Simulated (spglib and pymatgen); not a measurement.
# Rb₂ScAgBr₆ in Fm-3m

Space group Fm-3m (No. 225); a = 11.0693 Å, b = 11.0693 Å, c = 11.0693 Å, α = 90.00°, β = 90.00°, γ = 90.00°

```csv
atom,site,symmetry,x,y,z
Rb,8c,-43m,0.2500,0.2500,0.2500
Sc,4a,m-3m,0.0000,0.0000,0.0000
Ag,4b,m-3m,0.5000,0.5000,0.5000
Br,24e,4m.m,0.0000,0.0000,0.2409
```

Task: Expand the sites to the full conventional cell.

Result: 40 atoms, in fractional coordinates:

| atom | x | y | z |
|---|---|---|---|
| Rb | 0.2500 | 0.2500 | 0.2500 |
| Rb | 0.2500 | 0.2500 | 0.7500 |
| Rb | 0.2500 | 0.7500 | 0.2500 |
| Rb | 0.2500 | 0.7500 | 0.7500 |
| Rb | 0.7500 | 0.2500 | 0.2500 |
| Rb | 0.7500 | 0.2500 | 0.7500 |
| Rb | 0.7500 | 0.7500 | 0.2500 |
| Rb | 0.7500 | 0.7500 | 0.7500 |
| Sc | 0.0000 | 0.0000 | 0.0000 |
| Sc | 0.0000 | 0.5000 | 0.5000 |
| Sc | 0.5000 | 0.0000 | 0.5000 |
| Sc | 0.5000 | 0.5000 | 0.0000 |
| Ag | 0.0000 | 0.0000 | 0.5000 |
| Ag | 0.0000 | 0.5000 | 0.0000 |
| Ag | 0.5000 | 0.0000 | 0.0000 |
| Ag | 0.5000 | 0.5000 | 0.5000 |
| Br | 0.0000 | 0.0000 | 0.2409 |
| Br | 0.0000 | 0.0000 | 0.7591 |
| Br | 0.0000 | 0.2409 | 0.0000 |
| Br | 0.0000 | 0.2591 | 0.5000 |
| Br | 0.0000 | 0.5000 | 0.2591 |
| Br | 0.0000 | 0.5000 | 0.7409 |
| Br | 0.0000 | 0.7409 | 0.5000 |
| Br | 0.0000 | 0.7591 | 0.0000 |
| Br | 0.2409 | 0.0000 | 0.0000 |
| Br | 0.2409 | 0.5000 | 0.5000 |
| Br | 0.2591 | 0.0000 | 0.5000 |
| Br | 0.2591 | 0.5000 | 0.0000 |
| Br | 0.5000 | 0.0000 | 0.2591 |
| Br | 0.5000 | 0.0000 | 0.7409 |
| Br | 0.5000 | 0.2409 | 0.5000 |
| Br | 0.5000 | 0.2591 | 0.0000 |
| Br | 0.5000 | 0.5000 | 0.2409 |
| Br | 0.5000 | 0.5000 | 0.7591 |
| Br | 0.5000 | 0.7409 | 0.0000 |
| Br | 0.5000 | 0.7591 | 0.5000 |
| Br | 0.7409 | 0.0000 | 0.5000 |
| Br | 0.7409 | 0.5000 | 0.0000 |
| Br | 0.7591 | 0.0000 | 0.0000 |
| Br | 0.7591 | 0.5000 | 0.5000 |

The structure is the DFT-relaxed one (GGA, GGA+U or r2SCAN) of Materials Project entry mp-1111726. (spglib and pymatgen; tolerance 0.01 Å.)
